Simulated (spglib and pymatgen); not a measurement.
Simulated powder pattern, Fe Kα, λ = 1.93735 Å (kinematic, ideal powder, no thermal factors, no anomalous dispersion; the 14 strongest lines at most, above 1 %, up to 2θ = 90°):

| 2θ (°) | I/Imax (%) |
|---|---|
| 15.43 | 83 |
| 23.55 | 38 |
| 35.37 | 100 |
| 35.89 | 49 |
| 36.02 | 15 |
| 36.10 | 24 |
| 39.81 | 35 |
| 39.85 | 20 |
| 51.12 | 37 |
| 57.50 | 29 |
| 66.07 | 28 |
| 73.67 | 17 |
| 76.90 | 18 |
| 88.09 | 13 |

Question: Which structure gives this pattern?
(A) V2O5, Pmmn, origin choice 1 (No. 59), a = 3.5518 Å, b = 11.6044 Å, c = 4.2634 Å, α = β = γ = 90.00°
(B) V2O5, P-1 (No. 2), a = 6.2899 Å, b = 6.5972 Å, c = 7.3638 Å, α = 77.37°, β = 80.02°, γ = 75.91°
(C) V2O5, Pmmn, origin choice 1 (No. 59), a = 3.6347 Å, b = 11.4193 Å, c = 6.3249 Å, α = β = γ = 90.00°
(D) V2O5, P2₁/m (No. 11), a = 6.2873 Å, b = 3.5539 Å, c = 7.2174 Å, α = γ = 90.00°, β = 90.14°

Answer: D, V2O5, P2₁/m (No. 11), a = 6.2873 Å, b = 3.5539 Å, c = 7.2174 Å, α = γ = 90.00°, β = 90.14°

Other candidates: V2O5, DFT-relaxed, Materials Project mp-25279; V2O5, DFT-relaxed, Materials Project mp-729713; V2O5, DFT-relaxed, Materials Project mp-754670.

Coordinates from mp-510568 of the Materials Project (computed, not measured). Worked out with spglib and pymatgen to 0.01 Å.
